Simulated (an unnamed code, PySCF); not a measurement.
C3H7BCl2, singlet, at a GFN2-xTB geometry. Base run: CASSCF(4,6)/STO-3G (PySCF).

PySCF was given this input:
```python
from pyscf import gto, scf, mcscf
import numpy

mol = gto.M(
    atom='''
B     0.139374    0.031400    0.354105
Cl   -0.577274   -1.111559    1.413506
Cl    0.743418    1.489924    1.037876
C     0.276145   -0.238579   -1.216528
C    -0.171172    0.972867   -2.053228
C    -0.455140   -1.498295   -1.694827
H     1.345348   -0.382499   -1.427157
H     0.016466    0.788029   -3.108050
H    -1.235470    1.151393   -1.920172
H     0.368183    1.868102   -1.756217
H    -0.106917   -2.375651   -1.156336
H    -0.282301   -1.653250   -2.757171
H    -1.525615   -1.401279   -1.531404
''',
    basis='sto-3g',
    charge=0,
    spin=0,
    verbose=4,
)

mf = scf.RHF(mol)
mf.kernel()
mc = mcscf.CASSCF(mf, 6, 4)
mc.fix_spin_(ss=0.0)
mc.kernel()
occ = numpy.linalg.eigvalsh(mc.fcisolver.make_rdm1(mc.ci, mc.ncas, mc.nelecas))[::-1]
ss = mc.fcisolver.spin_square(mc.ci, mc.ncas, mc.nelecas)[0]
print('natural occupations', occ.round(4), ' <S^2>', round(ss, 4))
```

Programs used: unnamed code, PySCF; a row that names a program was run with it.

The base run was repeated with changes; each row names its change, and settings that it needs were set with it.

```json
[
 {"change": "base", "ΔE vs base (kcal/mol)": "0.000", "natural occupations": "1.99 1.98 0.02 0.01 0.00 0.00", "<S^2> of the state": "0.00", "outcome": "converged"},
 {"change": "state_average = 2 states", "ΔE vs base (kcal/mol)": "5.88", "natural occupations": "-", "<S^2> of the state": "-", "outcome": "converged"},
 {"change": "active space = 8 electrons, 7 orbitals", "ΔE vs base (kcal/mol)": "-9.15", "natural occupations": "1.99 1.99 1.98 1.98 0.02 0.02 0.02", "<S^2> of the state": "0.00", "outcome": "converged"},
 {"change": "code = unnamed; correction = SC-NEVPT2, all electrons", "ΔE vs base (kcal/mol)": "-118.4", "natural occupations": "-", "<S^2> of the state": "-", "outcome": "converged"},
 {"change": "conv_tol = 1e-5", "ΔE vs base (kcal/mol)": "0.000", "natural occupations": "1.99 1.98 0.02 0.01 0.00 0.00", "<S^2> of the state": "0.00", "outcome": "converged"},
 {"change": "active space = 8 electrons, 9 orbitals", "ΔE vs base (kcal/mol)": "-", "natural occupations": "-", "<S^2> of the state": "-", "outcome": "not converged"},
 {"change": "correction = SC-NEVPT2", "ΔE vs base (kcal/mol)": "-116.7", "natural occupations": "1.99 1.98 0.02 0.01 0.00 0.00", "<S^2> of the state": "0.00", "outcome": "converged"},
 {"change": "orbitals = fixed (CASCI)", "ΔE vs base (kcal/mol)": "14.97", "natural occupations": "2.00 2.00 0.00 0.00 0.00 0.00", "<S^2> of the state": "0.00", "outcome": "converged"},
 {"change": "code = unnamed", "ΔE vs base (kcal/mol)": "-4.66", "natural occupations": "-", "<S^2> of the state": "-", "outcome": "converged"},
 {"change": "active space = 6 electrons, 8 orbitals", "ΔE vs base (kcal/mol)": "-", "natural occupations": "-", "<S^2> of the state": "-", "outcome": "not converged"},
 {"change": "solver = newton", "ΔE vs base (kcal/mol)": "0.000", "natural occupations": "1.99 1.98 0.02 0.01 0.00 0.00", "<S^2> of the state": "0.00", "outcome": "converged"}
]
```

Active orbitals are taken around the Fermi level unless the row says otherwise; CASSCF can end in different local minima, and two programs can end on different orbitals. State-averaged rows give the lowest state.
